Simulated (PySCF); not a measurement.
Gas-phase reaction: SnH₂Cl₂ + H → SnH₃Cl + Cl

Energies from PySCF (xtb for GFN2), thermal terms from the rigid-rotor harmonic-oscillator model, ideal gas at 1 bar. † marks an energy on the PBE0/def2-TZVP geometry and frequencies; other levels use their own. MP2 and CCSD(T) freeze the core. Open shells (unrestricted): H (multiplicity 2), Cl (multiplicity 2); the rest are closed-shell singlets. GFN2 has no spin-polarisation term. Spin-orbit splitting is ignored; it lowers the true energy and changes the entropy of Cl. B3LYP is the form with VWN-RPA correlation. Sn: scalar-relativistic def2 core potential, no spin-orbit coupling. SnH₂Cl₂, SnH₃Cl: computed as isolated molecules; such fragments, hydroxides, amides, oligomers or adducts are transient or little studied in the gas. MP2 isn't extrapolated to the basis-set limit. CCSD(T) isn't extrapolated to the basis-set limit.

```csv
level,"ΔH°(298 K), kJ"
B3LYP/def2-TZVP†,?
CCSD(T)/def2-TZVPP†,?
GFN2-xTB,14
MP2/def2-TZVPP†,91
ωB97M-V/def2-TZVP†,?
ωB97X-V/def2-TZVP†,73
```

Q: Fill in the missing entries.

A: 
- B3LYP/def2-TZVP†, ΔH°(298 K), kJ: 55
- CCSD(T)/def2-TZVPP†, ΔH°(298 K), kJ: 59
- ωB97M-V/def2-TZVP†, ΔH°(298 K), kJ: 75
